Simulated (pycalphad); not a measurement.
An equivalent pycalphad script:

```python
from pycalphad import Database, equilibrium, calculate, variables as v
import numpy as np
db = Database('COST507.tdb')
comps = ['AL', 'W', 'VA']
phases = ['AL12W', 'AL2W', 'AL4W', 'AL5W', 'AL77W23', 'AL7W3', 'BCC_A2', 'FCC_A1', 'LIQUID']
eq = equilibrium(db, comps, phases, {v.X('W'): 0.1265, v.T: np.arange(3050, 499, -75), v.P: 101325, v.N: 1}, output=['HM', 'SM'])
```

Computed with pycalphad from the COST 507 light-alloy database (1999), at 1 atm. No gas phase is included, though pure Al would boil below 2777 °C. The data set is of 1999 and partly superseded. Phase fractions are per mole of atoms. Diffusion is slow at the low end, where real alloys seldom reach equilibrium.

Results at three of the temperatures:

```
T = 2525.00 K, P = 101325 Pa, N = 1 mol of atoms
G = -181878 J/mol, H = 77393 J/mol, S = 102.68 J/(mol K)  (SER reference)
chemical potentials (J/mol): Al -182576, W -177058
phase             fraction      x(Al)       x(W)
LIQUID              1.0000     0.8735     0.1265
```

```
T = 2000.00 K, P = 101325 Pa, N = 1 mol of atoms
G = -129859 J/mol, H = 60577 J/mol, S = 95.22 J/(mol K)  (SER reference)
chemical potentials (J/mol): Al -130054, W -128508
phase             fraction      x(Al)       x(W)
LIQUID              1.0000     0.8735     0.1265
```

```
T = 575.00 K, P = 101325 Pa, N = 1 mol of atoms
G = -26043 J/mol, H = -319 J/mol, S = 44.74 J/(mol K)  (SER reference)
chemical potentials (J/mol): Al -19316, W -72491
phase             fraction      x(Al)       x(W)
AL5W                0.5524     0.8333     0.1667
AL12W               0.4476     0.9231     0.0769
```

Changes of the phase set, refined by bisection:

```json
[
 {"T (°C)": "1330.8", "phases above": "liquid", "phases below": "AL4W + liquid"},
 {"T (°C)": "877 ± 1", "phases above": "AL4W + liquid", "phases below": "AL5W + liquid"},
 {"T (°C)": "696.3", "phases above": "AL5W + liquid", "phases below": "AL12W + AL5W"}
]
```

Database names, with the compositions (at.%) that they take in these runs: AL4W: Al 80 W 20; AL5W: Al 83 W 17; AL12W: Al 92 W 8.
